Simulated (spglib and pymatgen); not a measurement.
Space group P6₃/mmc (No. 194); a = b = 6.7634 Å, c = 5.3357 Å, α = β = 90.00°, γ = 120.00°

```tsv
atom	site	symmetry	x	y	z
Ce	6h	mm2	0.3614	0.1807	0.2500
Al	2c	-6m2	0.3333	0.6667	0.2500
```

Problem. Expand the sites to the full conventional cell.

Solution. 8 atoms, in fractional coordinates:

```csv
atom,x,y,z
Ce,0.1807,0.3614,0.7500
Ce,0.1807,0.8193,0.7500
Ce,0.3614,0.1807,0.2500
Ce,0.6386,0.8193,0.7500
Ce,0.8193,0.1807,0.2500
Ce,0.8193,0.6386,0.2500
Al,0.3333,0.6667,0.2500
Al,0.6667,0.3333,0.7500
```

Structure: Materials Project mp-21393, relaxed with DFT. Analysis: spglib and pymatgen, 0.01 Å.
